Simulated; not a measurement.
A self-consistent single point of Sc₃V (P6_3/mmc, 8 atoms in the cell) with the unnamed code.

Level of theory: PBEsol, default PAW files made with PBE (plane waves; the unnamed code).

The change in words: opposed starting moments (0 0 0 0 0 0 2 -2 μB). Reference geometry:
```yaml
crystal:
  lattice:
    - [6.33422, 0.00000, 0.00000]
    - [-3.16711, 5.48559, 0.00000]
    - [0.00000, 0.00000, 4.92338]
  atoms:
    - { symbol: Sc, position: [0.34251, 0.17125, 0.75000] }
    - { symbol: Sc, position: [0.65749, 0.82874, 0.25000] }
    - { symbol: Sc, position: [0.17125, 0.34251, 0.25000] }
    - { symbol: Sc, position: [0.82874, 0.65749, 0.75000] }
    - { symbol: Sc, position: [0.82874, 0.17125, 0.75000] }
    - { symbol: Sc, position: [0.17125, 0.82874, 0.25000] }
    - { symbol: V, position: [0.66667, 0.33333, 0.25000], spin: 2.0 }
    - { symbol: V, position: [0.33333, 0.66667, 0.75000], spin: 2.0 }
```
(The spins are starting values, not results.)

Reference input (self-consistent single point, DFT, PBEsol, plane waves, default PAW files made with PBE): basis.ecutwfc = 420 eV; kpoints.mp_grid.grid = 5 5 6; hamiltonian.xc = pbesol; hamiltonian.pseudopotentials = {kind: paw} (the program's default PAW files); magnetization.spin_polarized = true; scf.occupations.method = gaussian; scf.occupations.width = 0.1 eV. This run's input differs from it in these lines:

Input for the unnamed code:
```diff
@@ -13,3 +13,3 @@
     - { symbol: V, position_ang: [3.167113, 1.828530, 1.230845], spin: 2.0 }
-    - { symbol: V, position_ang: [-0.000003, 3.657065, 3.692535], spin: 2.0 }
+    - { symbol: V, position_ang: [-0.000003, 3.657065, 3.692535], spin: -2.0 }
 basis:
```

Output, abridged:

```
SCF iter   1: F=—  HF=-18438.202819 eV  |F-HF|=—  |Δ(HF+E_count)|=         —  Δρ=2.78e-2 (↑2.78e-2 ↓2.78e-2)  dr2=2.65e0  dr2_m=6.75e-1  M=0.000 μB ∫|m|=3.435 μB  β_m=0.30  ethr=2.77e-3  ⟨swp⟩=1.0  Hψ=11270  notcnv=0
Mixer restart at iter 1: flushing history
all-band conjugate gradients solve this SCF's bands
preconditioner: auto → Kerker (q_TF=auto, 2.460 Å⁻¹)
spin=Collinear: Kerker preconditioning applied to the charge; magnetization (m = ρ↑ − ρ↓) channel mixes plain (no charge-response kernel on spin).
   [... lines left out ...]
SCF iter  12: F=—  HF=-18437.275603 eV  |F-HF|=—  |Δ(HF+E_count)|=   3.59e-8  Δρ=1.76e-6 (↑1.59e-6 ↓1.76e-6)  dr2=2.08e-8  dr2_m=2.19e-9  M=-0.000 μB ∫|m|=5.834 μB  β_m=0.84  ethr=4.75e-11  ⟨swp⟩=2.0  Hψ=3811  notcnv=0  defer=182
SCF iter  13: F=-18437.275603 eV  HF=-18437.275603 eV  |F-HF|=1.00e-8  |Δ(HF+E_count)|=   3.44e-9  Δρ=1.40e-6 (↑1.14e-6 ↓1.40e-6)  dr2=1.15e-8  dr2_m=1.10e-9  M=0.000 μB ∫|m|=5.834 μB  ethr=2.26e-11  ⟨swp⟩=7.2  Hψ=7370  notcnv=0
SCF 1 converged in 13 iterations: F = -18437.275603 eV  dr2 = 1.15e-8
Magnetization: 0.0000 μB (46.0000 up, 46.0000 down)
Absolute magnetization: 5.9348 μB (∫|ρ↑−ρ↓|, with the PAW one-centre terms)
Spin contamination: 2.3547 ħ² per cell (⟨S²⟩ above its minimum at these occupations)
Per-site moments (μB) at R_I (Å): [(0.0023740050195007406, 1.252661753651425), (-0.0023754051990485924, 1.2526617536514248), (-0.002375405199049492, 1.2526617536514248), (0.002374005019500433, 1.2526617536514248), (0.0023740050195007654, [...]
Free energy (F): -18437.275603 eV
Internal energy: -18437.223039 eV  (E = F + TS)
E sigma→0 (E₀):  -18437.249321 eV
Entropy (-TS):   -0.052564 eV (-6.571 meV/atom)
Fermi energy:    10.536874 eV
--- Forces (eV/Å), atoms counted from 1 ---
  atom   1  Sc    -0.08295455    -0.04789383     0.00000000
   [... lines left out ...]
  atom   8  V     -0.00000000     0.00000000     0.00000000
--- Stress (GPa, compression-positive) ---
       -1.806543      -0.000000       0.000000
       -0.000000      -1.806543       0.000000
        0.000000       0.000000      -2.140759
  P = ⅓ Tr σ = -1.9179 GPa (-19.179 kbar)
  The stress holds the Pulay correction. Without it, at fixed plane waves, as pw.x and ABINIT print it: P = -1.9360 GPa
```

The run converged in 13 iterations. Against the reference run the free energy goes down by 19.3 meV/atom, the pressure goes from -2.68 to -1.92 GPa, the largest force goes from 0.016 to 0.096 eV/Å and the size of the net moment goes from 0.37 to 0.00 μB/atom.

The starting cell comes from a database of computed structures (which also holds hypothetical and non-ambient phases and stackings), without a prior relaxation at this level. The magnetic order is the one reached from the typed start; others were not searched systematically. The unnamed code's pressure includes its estimate of the finite-basis (Pulay) stress.

Cost on one core of a shared machine: roughly 50 s.
